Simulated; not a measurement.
Seven cases of bond dissociation energy with Al to Br (electronic energies, kcal/mol); geometries: B3LYP-D3(BJ)/def2-TZVP. The cases were drawn at random from those of this class that have a high level and all functionals, leaving out states under which another spin lies or may lie. Left out are anions, K, Ca, elements past Kr, ionisation of Li, Na and Mg, pi-pi* triplets of linear molecules and other triplets made from a closed-shell parent. Runs that doubt their state, and full CI more than 15 mEh from coupled cluster, are set aside; a case stays where another high level and all functionals remain. AFQMC serves as high level only in triple zeta or larger, with a steady walk, a bar under 0.8 kcal/mol and agreement with other high levels or trials where they ran; where none ran, an unstable determinant or (outside 3d species) a high T1 diagnostic also bars it, so strongly correlated cases are thinned. No case was kept or dropped by the size of a functional's miss. High levels with a bar over 0.5 kcal/mol are left out too, and the seventh case lies inside the range of the six. Affinities count positive where energy is released, gaps as the second state minus the first. PBE is by the program in def2-TZVPD. High levels: P = CCSD(T)/CBS(cc-pV(T+d)Z,cc-pV(Q+d)Z) + [CCSDT(Q) - CCSD(T)]/cc-pV(D+d)Z + core + X2C; Q = CCSD(T)/CBS(cc-pVTZ,cc-pVQZ) + [CCSDT(Q) - CCSD(T)]/cc-pVDZ; R = CCSD(T)/CBS(cc-pVTZ,cc-pVQZ) + [CCSDT(Q) - CCSD(T)]/cc-pVTZ + [CCSDTQ - CCSDT(Q)]/cc-pVDZ; S = CCSD(T)/CBS(def2-TZVPP,def2-QZVPP) + [CCSDT(Q) - CCSD(T)]/def2-SVP. Radicals and triplets start from unrestricted determinants; spin-orbit coupling is neglected. Correlated methods leave the cores frozen (noble-gas shells, and filled d and f shells in the p block). Rows without X2C or -DK are non-relativistic. CBS(X,Y): correlation extrapolated as X^-3, Hartree-Fock from the larger set. A bracket is a step between two methods taken in the basis named. The functionals are non-relativistic, so their misses hold any scalar relativity. 'core' is core correlation in cc-pwCVTZ (1s frozen past Ne), 'X2C' scalar relativity in cc-pVTZ-DK, both at CCSD(T). Where a partner has so few electrons that a lower coupled-cluster level is exact, that level stands in. Spin-orbit terms, left out, reach several kcal/mol for Br and I, and more for heavier atoms.

| case | PBE | level | high level |
|---|---|---|---|
| CH6OSi (SMILES CO[SiH3]) → SiH3 (SMILES [SiH3], doublet) + CH3O (SMILES C[O], doublet) | 105.4 | P | 116.8 |
| H5BSiO (SMILES BO[SiH3]) → BH2 (SMILES [BH2], doublet) + H3SiO (SMILES [O][SiH3], doublet) | 151.2 | P | 158.8 |
| C2H4OS (2-sulfanylacetaldehyde, SMILES O=CCS) → CHO (SMILES O=[CH], doublet) + CH3S (SMILES [CH2]S, doublet) | 77.3 | P | 81.5 |
| BGeH4F (SMILES F[BH][GeH3]) → BGeH3F (SMILES F[B][GeH3], doublet) + H (doublet) | 99.6 | Q | 105.2 |
| CH5BS (SMILES BSC) → CH4BS (SMILES BS[CH2], doublet) + H (doublet) | 98.0 | P | 103.5 |
| GeH4Se (SMILES [GeH3][SeH]) → GeH3Se (SMILES [GeH2][SeH], doublet) + H (doublet) | 80.0 | R | 86.2 |
| SiH2BrCl (SMILES Cl[SiH2]Br) → SiH2Br (SMILES [SiH2]Br, doublet) + Cl (doublet) | 107.9 | S | withheld |

Problem. Fit a straight line from PBE to the high level over the first six rows by least squares, predict the seventh, and compare with the calculation.

Solution. Means: PBE 101.92, high level 108.67. Sxx = 3548.01, Sxy = 3688.48, slope 1.0396, intercept +2.71 kcal/mol; residual standard deviation 2.6 kcal/mol. Seventh row: 1.0396·(107.9) +2.71 = 114.9 kcal/mol. The calculation gave 112.5 kcal/mol: the line differs from it by +2.4, PBE itself by -4.6.
